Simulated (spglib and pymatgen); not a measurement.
Simulated powder pattern, Cu Kα1, λ = 1.54056 Å (kinematic, ideal powder, no thermal factors, no anomalous dispersion; the 14 strongest lines at most, above 1 %, up to 2θ = 90°):

| 2θ (°) | I/Imax (%) |
|---|---|
| 29.79 | 100 |
| 36.70 | 4.1 |
| 42.64 | 30 |
| 52.88 | 39 |
| 61.88 | 18 |
| 70.18 | 18 |
| 74.16 | 1.0 |
| 78.06 | 6.0 |
| 85.71 | 21 |

Task: To which candidate does the pattern belong?
A) BaMo(PO4)2, P-1 (No. 2), a = 4.9743 Å, b = 5.0024 Å, c = 7.9784 Å, α = 86.30°, β = 86.82°, γ = 64.65°
B) Ba2CdMoO6, Fm-3m (No. 225), a = b = c = 8.4748 Å, α = β = γ = 90.00°
C) Ba2GdMoO6, P-1 (No. 2), a = 6.0422 Å, b = 6.0538 Å, c = 6.0582 Å, α = 119.58°, β = 119.48°, γ = 90.67°
D) Ba3Ta2CdO9, P-3m1 (No. 164), a = b = 5.9521 Å, c = 7.3648 Å, α = β = 90.00°, γ = 120.00°

Result: B, Ba2CdMoO6, Fm-3m (No. 225), a = b = c = 8.4748 Å, α = β = γ = 90.00°

Other candidates: Ba2GdMoO6, DFT-relaxed, Materials Project mp-1079839; Ba3Ta2CdO9, DFT-relaxed, Materials Project mp-554669; BaMo(PO4)2, DFT-relaxed, Materials Project mp-1542939.

Coordinates from mp-1207118 of the Materials Project (computed, not measured). Worked out with spglib and pymatgen to 0.01 Å.
